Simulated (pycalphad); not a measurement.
## Effect of Ti content in Al-Ti

All values are pycalphad results on the COST 507 light-alloy database (1999) (1 atm), not direct measurements. The data set is of 1999 and partly superseded. Amounts are mole fractions of atoms.

```
alloy              liquidus (K)  first solid  solidus (K)             phases at 800 K
-----------------  ------------  -----------  -----------  --------------------------
Al-24.41Ti (wt.%)          1595    AL3M_D022          938    AL3M_D022 0.61, fcc 0.39
Al-44.12Ti (wt.%)          1652      AL11TI5         1646  AL2TI 0.70, AL3M_D022 0.30
Al-74Ti (wt.%)                ?            ?            ?                           ?
```

Question: What belongs in the gaps?

Answer: 
- Al-74Ti (wt.%), liquidus (K): 1923
- Al-74Ti (wt.%), first solid: bcc
- Al-74Ti (wt.%), solidus (K): 1880
- Al-74Ti (wt.%), phases at 800 K: ALM_D019 0.73, ALTI 0.27

Database names, with the compositions (at.%) that they take in these runs: AL3M_D022: Al 73-75 Ti 25-27; AL11TI5: Al 68 Ti 32; AL2TI: Al 67 Ti 33; ALM_D019: Ti 62-68 Al 32-38; ALTI: Ti 50 Al 49.
